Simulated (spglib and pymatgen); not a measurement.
# EuZnGa: a form to analyse

An unreduced description of a crystal follows.

```
EuZnGa
1.0
    4.51511     3.92474     4.61832
   -5.04792    -3.66885   -10.36216
    2.63200     7.83657     3.13499
Eu Ga Zn
2 2 2
Direct
  0.30858   0.67322   0.75777
  0.15474   0.84158   0.67359
  0.64263   0.43502   0.37687
  0.82069   0.07978   0.05449
  0.45457   0.08906   0.04985
  0.00875   0.42574   0.38151
```

### Question
Determine the space group and list the independent atoms.

### Answer
Monoclinic, point group 2/m, Pearson symbol mS12; the primitive cell holds 6 atoms. Sites, in one of the equivalent choices of origin:

Space group C2/m (No. 12); a = 10.598 Å, b = 4.588 Å, c = 7.558 Å, α = γ = 90.00°, β = 134.22°

```json
[
 {"atom": "Eu", "site": "4i", "symmetry": "m", "x": "0.0421", "y": "0.5000", "z": "0.2968"},
 {"atom": "Zn", "site": "4i", "symmetry": "m", "x": "0.1658", "y": "0.0000", "z": "0.7254"},
 {"atom": "Ga", "site": "4i", "symmetry": "m", "x": "0.1612", "y": "0.0000", "z": "0.1055"}
]
```

The structure is the DFT-relaxed one (GGA, GGA+U or r2SCAN) of Materials Project entry mp-1225196. Analysis: spglib and pymatgen, 0.01 Å.
